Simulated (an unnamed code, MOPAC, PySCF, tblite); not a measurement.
Potential energy curve for SMILES CF. The C1–H5 bond (C1 also carries F, H, H; H5 carries nothing else) is varied alone, starting from the PBE0/def2-TZVP optimised geometry.

- AM1, restricted, heats of formation (MOPAC)
- RKS-B3LYP/LANL2DZ = restricted B3LYP/LANL2DZ in PySCF
- GFN2-xTB, 300 K electronic temperature (tblite)
- MRCISD+Q = unnamed code with FIC MRCISD+Q on CASSCF(2,2)/cc-pVTZ, frozen core

Energies relative to the lowest point of each curve near equilibrium, in kcal/mol; the last columns give the difference from MRCISD+Q:

| R / Å | AM1 | RKS-B3LYP/LANL2DZ | GFN2-xTB | MRCISD+Q | AM1 − MRCISD+Q | RKS-B3LYP/LANL2DZ − MRCISD+Q | GFN2-xTB − MRCISD+Q |
|---|---|---|---|---|---|---|---|
| 0.87 | 35.1 | 31.9 | 29.6 | 29.3 | 5.8 | 2.6 | 0.3 |
| 0.93 | 18.6 | 15.1 | 13.4 | 13.5 | 5.1 | 1.6 | -0.1 |
| 0.98 | 9.4 | 6.7 | 5.6 | 5.7 | 3.7 | 0.9 | -0.1 |
| 1.04 | 2.8 | 1.4 | 1.0 | 1.0 | 1.8 | 0.4 | 0.0 |
| 1.05 | 2.1 | 0.9 | 0.6 | 0.6 | 1.5 | 0.3 | 0.0 |
| 1.09 | 0.3 | 0.0 | 0.0 | 0.0 | 0.3 | 0.0 | 0.0 |
| 1.14 | 0.0 | 0.6 | 0.8 | 0.9 | -0.9 | -0.3 | -0.1 |
| 1.17 | 0.7 | 1.7 | 1.9 | 2.1 | -1.5 | -0.4 | -0.2 |
| 1.19 | 1.4 | 2.7 | 2.9 | 3.2 | -1.8 | -0.5 | -0.3 |
| 1.27 | 6.5 | 8.2 | 8.2 | 9.0 | -2.5 | -0.7 | -0.8 |
| 1.36 | 15.0 | 16.4 | 15.8 | 17.3 | -2.3 | -0.9 | -1.5 |
| 1.48 | 29.1 | 28.8 | 27.2 | 29.7 | -0.6 | -0.9 | -2.5 |
| 1.66 | 52.8 | 48.0 | 45.1 | 48.4 | 4.4 | -0.3 | -3.3 |
| 1.79 | 69.8 | 61.3 | 57.5 | 60.7 | 9.2 | 0.6 | -3.1 |
| 1.96 | 90.5 | 77.1 | 72.4 | 74.5 | 15.9 | 2.6 | -2.1 |
| 2.17 | 112.4 | 94.1 | 88.2 | 87.9 | 24.5 | 6.2 | 0.3 |
| 2.39 | 131.2 | 108.9 | 101.6 | 97.7 | 33.6 | 11.2 | 3.9 |
| 2.69 | 150.8 | 124.8 | 114.9 | 105.5 | 45.3 | 19.3 | 9.4 |
| 3.01 | 165.1 | 137.3 | 123.9 | 109.4 | 55.7 | 27.9 | 14.5 |
| 3.26 | 173.0 | 144.7 | 128.2 | 110.8 | 62.2 | 33.9 | 17.4 |
| 3.84 | 184.8 | 156.3 | — | 111.9 | 72.9 | 44.4 | — |

AM1 is furthest from MRCISD+Q at 3.84 (72.9 kcal/mol, above); its mean absolute difference over the points is 16.7 kcal/mol.

RKS-B3LYP/LANL2DZ is furthest from MRCISD+Q at 3.84 (44.4 kcal/mol, above); its mean absolute difference over the points is 7.4 kcal/mol.

GFN2-xTB is furthest from MRCISD+Q at 3.26 (17.4 kcal/mol, above); its mean absolute difference over the points is 3.0 kcal/mol.

A dash means that the run gave no value there, or that the column was ended at a point which the program doubted or which failed a test of continuity chosen for this set; such a test can also cut sound points.

The restricted form behind AM1, RKS-B3LYP/LANL2DZ keeps the bonding electrons paired and can't separate into open-shell fragments.
